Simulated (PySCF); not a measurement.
Gas-phase reaction: 2 CH3CF3 + CH2FCF3 = 5 F2 + 2 C3H4 (propyne)

Energies from PySCF (xtb for GFN2), thermal terms from the rigid-rotor harmonic-oscillator model, ideal gas at 1 bar. † marks an energy on the PBE0/def2-TZVP geometry and frequencies; other levels use their own. CCSD(T) freezes the core. All species are closed-shell singlets. CCSD(T) isn't extrapolated to the basis-set limit; its ΔH°(298 K) is 2832.3 kJ in def2-SVP and 2791.1 kJ in def2-TZVPP. The harmonic model lacks anharmonicity and excited electronic states, which grow with temperature; levels with a mode under 35 cm⁻¹ are left out. Internal rotation in CH3CF3, CH2FCF3 is treated as a harmonic vibration of one conformer, which makes the entropy rough.

ΔH° and ΔS° at 298 K: CCSD(T)/def2-SVP† 2832 kJ, 615 J/K; CCSD(T)/def2-TZVPP† 2791 kJ, 615 J/K; GFN2-xTB 2350 kJ, 606 J/K.

Problem. With the heat capacities included, give log10 K (1 bar) at 600, 1000, 1200, 1800, 2500 K from CCSD(T)/def2-SVP†, CCSD(T)/def2-TZVPP†, GFN2-xTB.

Solution. 
```csv
T (K),CCSD(T)/def2-SVP†,CCSD(T)/def2-TZVPP†,GFN2-xTB
600,-214.3,-210.7,-172.8
1000,-115.7,-113.5,-91.0
1200,-91.1,-89.3,-70.6
1800,-50.4,-49.2,-36.9
2500,-27.8,-27.0,-18.3
```
